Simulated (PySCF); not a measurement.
Gas-phase reaction: 2 CH3SiH + C3H4 (allene) → 2 vinylsilane + C

Computed with PySCF and rigid-rotor harmonic-oscillator thermochemistry at 1 bar. † marks an energy on the PBE0/def2-TZVP geometry and frequencies; other levels use their own. 6-31G* has spherical d functions here. Open shells (unrestricted): C (multiplicity 3); the rest are closed-shell singlets. Spin-orbit splitting is ignored; it lowers the true energy and changes the entropy of C. B3LYP is the form with VWN-RPA correlation. CH3SiH: computed as isolated molecules; such fragments, hydroxides, amides, oligomers or adducts are transient or little studied in the gas.

PBE0/def2-SVP† gives ΔH°(298 K) = 330 kJ.

Problem. What do B3LYP/def2-TZVP†, ωB97M-V/def2-TZVP†, HF/6-31G* give?

Solution. B3LYP/def2-TZVP†: 312 kJ; ωB97M-V/def2-TZVP†: 313 kJ; HF/6-31G*: 112 kJ. For scale, ΔH°(298 K) is 330 kJ at this level, 313 kJ at ωB97M-V/def2-TZVP†, and runs from 99 to 512 kJ over the 20 levels computed.
